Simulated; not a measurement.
# Is TaSiAu in the AlB2 type a stable metal?, part 3 of 3

Question: is the lattice of TaSiAu in the AlB2 type stable, and if so, what are its coupling constant and resistivity?

DFT PBE, scalar-relativistic, plane waves, PAW; PAW set soft_1.

So far, lowest on path (cm⁻¹): step 5 (phonons by linear response: q 2×2×2, k 4×4×4) -25.8; step 6 (k-mesh 6×6×6, q mesh 3×3×2) -47.6. The relaxed cell has a = 4.103, c = 3.451 Å (conventional setting).

The structure was built from a prototype and need not be the compound's stable phase.

## Step 7: Phonons: Fermi–Dirac smearing of 0.3 eV

The phonons are repeated on the same meshes with a wide Fermi–Dirac smearing, to see whether the soft mode comes from sharp features of the Fermi surface.

Contents of input.yaml:

```yaml
crystal:
  lattice:
    - [4.1033800868, -3.0156e-06, 0.0]
    - [-2.0516874318, 3.5536329043, 0.0]
    - [0.0, 0.0, 3.4508876207]
  atoms:
    - { symbol: Ta, position: [0.0, 0.0, 0.0] }
    - { symbol: Si, position: [0.3333333333, 0.6666666667, 0.5] }
    - { symbol: Au, position: [0.6666666667, 0.3333333333, 0.5] }
kpoints:
  mp_grid: { grid: [6, 6, 6] }
hamiltonian:
  xc: pbe
  pseudopotentials: { kind: paw, paw: { folder: soft_1 } }
scf:
  occupations: { method: fermi_dirac, width: 0.3 }
output:
  eigenvalues: true
phonons:
  method: dfpt
  qmesh: [3, 3, 2]
  temperatures: { t_max: 1000, t_step: 50 }
  qpath:
    path:
      - [[0.0, 0.0, 0.0], [0.5, 0.0, 0.0], [0.33333333, 0.33333333, 0.0], [0.0, 0.0, 0.0], [0.0, 0.0, 0.5], [0.5, 0.0, 0.5], [0.33333333, 0.33333333, 0.5], [0.0, 0.0, 0.5]]
      - [[0.5, 0.0, 0.5], [0.5, 0.0, 0.0]]
      - [[0.33333333, 0.33333333, 0.5], [0.33333333, 0.33333333, 0.0]]
    npoints: 10
```

Launch:

```
$ dft run input.yaml --threads 4 --pin off --max-ram 12288MiB --backend cpu --events-out ev --progress --plain --runs-dir out
```

Numbers of over 12 decimals in the logs are rounded to 6 here.

What it wrote:

```text
[...]
band count auto-derived: 24 (N_el = 36.0; filled up to band 18; 22 by the electrons, moments and atoms)
[...]
Crystal: 3 atoms, lattice volume = 50.320 Å³
Basis set: ecut = 420 eV, 971 PW (Γ), exchange–correlation on 60×60×48 points (8 copies of the dense FFT grid, shifted against one another)
Bands: 24, of which v1, the nominal top of the filled ones, is band 18 counted from 1 (17 counted from 0)
Symmetry: 12 space group operations
k-points: 28 of 216 (time reversal used)
[...]
SCF iter   1: F=—  HF=-23729.543384 eV  |F-HF|=—  |Δ(HF+E_count)|=         —  Δρ=2.73e-1  dr2=7.11e1  ethr=3.10e-3  ⟨swp⟩=5.0  Hψ=2770  notcnv=0
[...]
SCF iter  12: F=-23720.351827 eV  HF=-23720.351827 eV  |F-HF|=3.64e-12  |Δ(HF+E_count)|=    0.00e0  Δρ=1.88e-8  dr2=2.63e-13  ethr=1.00e-12  ⟨swp⟩=5.0  Hψ=2650  notcnv=0
SCF 1 converged in 12 iterations: F = -23720.351827 eV  dr2 = 2.63e-13
[...]
SCF iter   4: F=-23720.351827 eV  HF=-23720.351827 eV  |F-HF|=0.00e0  |Δ(HF+E_count)|=  3.64e-12  Δρ=1.25e-7  dr2=8.00e-12  ethr=1.00e-12  ⟨swp⟩=3.0  Hψ=1641  notcnv=0
SCF 2 converged in 4 iterations: F = -23720.351827 eV  dr2 = 8.00e-12
[...]
SCF converged after 12 iterations
Free energy (F): -23720.351827 eV
[...]
Internal energy: -23719.884813 eV  (E = F + TS)
E sigma→0 (E₀):  -23720.118320 eV
Entropy (-TS):   -0.467014 eV (-155.671 meV/atom)
Fermi energy:    17.527920 eV
[...]
--- Band table (eV; the first three rows and the last of 28) ---
  k-point 0: bands = [... 14 lower, 15.3926, 15.3926, 15.6995, 18.0465, 18.5324, 18.5324, 19.5604, 21.6118, ... 2 higher]
  k-point 1: bands = [... 14 lower, 15.5691, 15.7248, 15.7248, 17.1022, 18.2277, 18.2277, 19.7427, 22.1020, ... 2 higher]
  k-point 2: bands = [... 14 lower, 13.9284, 16.5545, 16.5545, 17.9417, 17.9417, 18.4010, 20.1342, 20.6817, ... 2 higher]
  k-point 27: bands = [... 14 lower, 13.3643, 14.0414, 14.5582, 15.5017, 18.9676, 19.6353, 20.3279, 20.5146, ... 2 higher]
[...]
ASR residual: 2.349e-3 → 0.000e0 eV/Å²; symmetrization residual: 8.072e-6 eV/Å²
  ASR residual per site (eV/Å²): 2.35e-3 8.02e-5 5.69e-4
  Γ frequencies (cm⁻¹): -44.74 0.00 0.00 0.00 133.47 133.47 153.30 387.91 387.91
--- Phonons (arbitrary-q DFPT): 6 irreducible q on the 3×3×2 mesh ---
[...]
interpolated dispersion: 93 rows × 9 modes
[...]
```

Wall time 45 s (4 threads of AMD EPYC 9B45 (Zen 5), shared host); peak memory 0.8 GiB.

Numbers from this step:

- share of imaginary modes in the plain interpolation between solved wavevectors: 0.0423
- highest frequency, solved or plainly interpolated: 413.4 cm⁻¹

Solved on the 3×3×2 mesh alone; all other wavevectors are interpolated. The phonon branches at the labelled points (cm⁻¹):

```csv
point,branch 1,branch 2,branch 3,branch 4,branch 5,branch 6,branch 7,branch 8,branch 9
Γ,-45,0,0,0,134,134,153,388,388
halfway,-17,19,55,72,129,138,140,393,398
M,-33,44,83,103,112,126,150,396,408
halfway,26,62,82,103,105,108,165,392,411
K,64,72,83,87,98,102,173,389,413
halfway,12,39,60,74,120,136,148,392,402
Γ,-45,0,0,0,134,134,153,388,388
halfway,48,53,53,84,124,124,158,388,388
A,78,94,94,99,99,110,170,388,388
halfway,59,76,85,99,101,144,168,394,394
L,-42,73,78,95,116,159,162,400,401
halfway,-47,46,82,110,126,153,158,398,404
H,-53,35,72,127,138,141,152,397,406
halfway,50,62,88,97,111,146,166,394,397
A,78,94,94,99,99,110,170,388,388
jump to L,-42,73,78,95,116,159,162,400,401
halfway,16,34,81,105,116,139,158,398,405
M,-33,44,83,103,112,126,150,396,408
jump to H,-53,35,72,127,138,141,152,397,406
halfway,7,50,65,117,123,124,164,393,410
K,64,72,83,87,98,102,173,389,413
```

The phonon branches as a text plot (rows in cm⁻¹):

```
    404 |  *************             ************   *************
    384 |****   *********************          *****         ****
    365 |
    345 |
    326 |
    307 |
    287 |
    268 |
    248 |
    229 |
    210 |
    190 |
    171 |        *****         ******** *      ******        ****
    151 |*** ****     * *******      ***********    *********
    132 |*******     **********    **    ****** **     *******
    112 |      **** ***        ****  ******  **** *********  ****
     93 |     *   ***         ** *********     ******           *
     74 |  *************     * ********** ***** ************** **
     54 |   *   ***  ****     *          *    **     **  *   ****
     35 | ** *** *  **  **  **       *    ****         ** *** *
     15 |** *         **  ***         *                *     *
     -4 |***           ****
    -23 |  ******       *   *                 *      ** ***
    -43 |**              ***           *******      *      **
         Γ     M   K      Γ      A      L  H      A|L    M|H    K
```

Lowest modes at the softest wavevector of the mesh. Modes at q = (-0.333, -0.333, 0.500), with each element's share of the kinetic energy (negative means imaginary):

```csv
mode,frequency (cm⁻¹),Ta %,Si %,Au %
1,-52.6,59,0,41
2,34.6,32,6,62
3,72.4,82,18,0
4,127.3,67,6,27
5,137.8,41,0,59
6,141.2,18,82,0
```

Displacements in mode 1 (-52.6 cm⁻¹), the largest set to 1, in the home cell (x, y, z of the real part, then of the imaginary part):
```
Ta1  0.77  0.45  0.00 -0.45  0.77  0.00
Si2  0.00  0.00  0.00  0.00  0.00  0.00
Au3  0.00  0.00  1.00  0.00  0.00  0.00
```

Displacements in mode 3 (72.4 cm⁻¹), the largest set to 1, in the home cell (x, y, z of the real part, then of the imaginary part):
```
Ta1 0.00 0.59 0.00 0.59 0.00 0.00
Si2 0.00 0.00 1.00 0.00 0.00 0.00
Au3 0.00 0.00 0.00 0.00 0.00 0.00
```

Among the solved wavevectors the lowest mode, translations apart, is -52.6 cm⁻¹, imaginary.

Between step 6 and this run (occupations Fermi-Dirac and smearing width 0.3 eV) the value for the lowest on path moves from -47.6 cm⁻¹ to -52.6 cm⁻¹.

## Step 8: Summary of results

| Quantity | Value |
| --- | --- |
| phonon run of the rows without a label of their own | PBE, q 3×3×2, k 6×6×6 |
| softest mode on the q mesh | -47.6 cm⁻¹ at q = (-0.333, -0.333, 0.5) |
| highest frequency, solved or plainly interpolated | 414 cm⁻¹ |

**Reading.** The lattice is dynamically unstable at this level: a mode at q = (-0.333, -0.333, 0.5) is imaginary, 47.6i cm⁻¹, so no harmonic coupling constant or resistivity is defined for this structure. These meshes are coarse, and single modes of a metal can move by tens of cm⁻¹ with the k mesh. The coarser mesh found an imaginary mode at another wavevector, which this mesh lacks. Spin–orbit coupling, left out here, matters for Au and Ta. The phonon runs are not spin-polarised. The structure was built by hand as an ordered model, and its stability against other phases was not tested.

[Logs are printed without paths, hosts, clocks, repeated set-up lines and the standing remarks that a program may print on its own settings, such as how far it seeks lower states.]

[Hosts, paths, dates, database ids (printed as entryN), source tags and the programs' standing remarks are cut or masked in the printed files.]
